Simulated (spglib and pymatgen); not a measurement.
Space group P4/mmm (No. 123); a = b = 4.5472 Å, c = 7.4632 Å, α = β = γ = 90.00°

```csv
atom,site,symmetry,x,y,z
Tb,1a,4/mmm,0.0000,0.0000,0.0000
In,4i,2mm.,0.0000,0.5000,0.3079
In,1c,4/mmm,0.5000,0.5000,0.0000
Co,1b,4/mmm,0.0000,0.0000,0.5000
```

Task: Which reflections appear in the electron diffraction pattern down [010]?

Result: one of each Friedel pair, out to 0.69 1/Å (kinematic intensities, thin crystal, no double diffraction; above 0.5 % of the strongest):

```json
[
 {"hkl": "100", "g (1/Å)": "0.220", "d (Å)": "4.547", "I (%)": "4.0"},
 {"hkl": "101", "g (1/Å)": "0.258", "d (Å)": "3.883", "I (%)": "0.8"},
 {"hkl": "1 0 -1", "g (1/Å)": "0.258", "d (Å)": "3.883", "I (%)": "0.8"},
 {"hkl": "102", "g (1/Å)": "0.347", "d (Å)": "2.885", "I (%)": "2.1"},
 {"hkl": "1 0 -2", "g (1/Å)": "0.347", "d (Å)": "2.885", "I (%)": "2.1"},
 {"hkl": "003", "g (1/Å)": "0.402", "d (Å)": "2.488", "I (%)": "64"},
 {"hkl": "200", "g (1/Å)": "0.440", "d (Å)": "2.274", "I (%)": "100"},
 {"hkl": "004", "g (1/Å)": "0.536", "d (Å)": "1.866", "I (%)": "17"},
 {"hkl": "104", "g (1/Å)": "0.579", "d (Å)": "1.726", "I (%)": "0.9"},
 {"hkl": "1 0 -4", "g (1/Å)": "0.579", "d (Å)": "1.726", "I (%)": "0.9"},
 {"hkl": "203", "g (1/Å)": "0.596", "d (Å)": "1.678", "I (%)": "33"},
 {"hkl": "2 0 -3", "g (1/Å)": "0.596", "d (Å)": "1.678", "I (%)": "33"},
 {"hkl": "300", "g (1/Å)": "0.660", "d (Å)": "1.516", "I (%)": "0.7"},
 {"hkl": "005", "g (1/Å)": "0.670", "d (Å)": "1.493", "I (%)": "5.4"},
 {"hkl": "204", "g (1/Å)": "0.693", "d (Å)": "1.442", "I (%)": "10"},
 {"hkl": "2 0 -4", "g (1/Å)": "0.693", "d (Å)": "1.442", "I (%)": "10"}
]
```

Coordinates from mp-1206209 of the Materials Project (computed, not measured). Worked out with spglib and pymatgen to 0.01 Å.
